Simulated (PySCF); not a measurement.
Gas-phase reaction: 3 Ga(CH3)3 + C3H4 (propyne) = 3 GaH + 4 C3H7 (n-propyl)

Energies from PySCF, thermal terms from the rigid-rotor harmonic-oscillator model, ideal gas at 1 bar. † marks an energy on the PBE0/def2-TZVP geometry and frequencies; other levels use their own. 6-31G* has spherical d functions here. Open shells (unrestricted): C3H7 (n-propyl) (multiplicity 2); the rest are closed-shell singlets. B3LYP is the form with VWN-RPA correlation. Ga: all electrons, no relativistic terms. GaH: computed as isolated molecules; such fragments, hydroxides, amides, oligomers or adducts are transient or little studied in the gas.

B3LYP/6-31G* gives ΔH°(298 K) = 731 kJ.

### Question
What do PBE0/def2-SVP†, ωB97X-V/def2-TZVP†, M06-2X/def2-TZVP† give?

### Answer
PBE0/def2-SVP†: 817 kJ; ωB97X-V/def2-TZVP†: 904 kJ; M06-2X/def2-TZVP†: 926 kJ. For scale, ΔH°(298 K) is 731 kJ at this level, 893 kJ at ωB97M-V/def2-TZVP†, and runs from 523 to 1054 kJ over the 18 levels computed († marks an energy on the PBE0/def2-TZVP geometry).
